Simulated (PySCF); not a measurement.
Delta-SCF ions had no search for a lower state. Excitations are Tamm–Dancoff values on a coarser integration grid. The basis has no diffuse functions, so Rydberg states are missing or too high.

Cartesian coordinates (Å):
```xyz
11

C     -0.9557    -0.5715     0.4914
C     -0.1890     0.4424    -0.2814
O     -0.9080     1.4198    -0.8707
C      1.1383     0.4637    -0.4375
C      1.9786    -0.5178     0.1418
N      2.6678    -1.3090     0.6075
H     -0.2994    -1.3175     0.9297
H     -1.6706    -1.0774    -0.1618
H     -1.5153    -0.0853     1.2940
H     -1.8463     1.3049    -0.6924
H      1.5994     1.2477    -1.0207
```
Charge 0, multiplicity 1.

Problem. Estimate the S1 excitation (TDA), total energy, HOMO–LUMO gap, HOMO, S1–T1 gap (TDA), brightest of the four lowest singlets (TDA), vertical ionisation energy (Delta-SCF) and S1 oscillator strength that PBE-D3(BJ)/def2-TZVP // CAM-B3LYP-D3(BJ)/def2-TZVP in PySCF 2.14.0 returns for this input.

Solution. 
```json
{
 "S1 excitation (TDA)": "5.52 eV",
 "total_energy": "-285.1578 Ha",
 "HOMO–LUMO gap": "4.37 eV",
 "HOMO": "-6.05 eV",
 "S1–T1 gap (TDA)": "1.80 eV",
 "brightest of the four lowest singlets (TDA)": "6.20 eV",
 "vertical ionisation energy (Delta-SCF)": "9.14 eV",
 "S1 oscillator strength": "0.002"
}
```
